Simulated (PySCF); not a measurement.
A structure optimised at B3LYP-D3(BJ)/def2-SVP, used in a PySCF frequency run:

```xyz
10

B      0.6741    -0.7169     0.0000
H      1.7386    -1.2873     0.0000
O      0.7069     0.6500     0.0000
C     -0.4682     1.4218     0.0000
H     -1.0890     1.2297     0.8957
H     -0.1911     2.4867     0.0000
H     -1.0890     1.2297    -0.8957
N     -0.5183    -1.4653     0.0000
H     -0.5071    -2.4766     0.0000
H     -1.4510    -1.0711     0.0000
```
Charge 0, spin multiplicity 1.

Question: Write its SMILES, formula and point group.

Answer: COBN, CH6BNO, Cs

Question: What are its rotational constants (standard atomic weights)?

Answer: 17.715, 5.8321, 4.5144 GHz
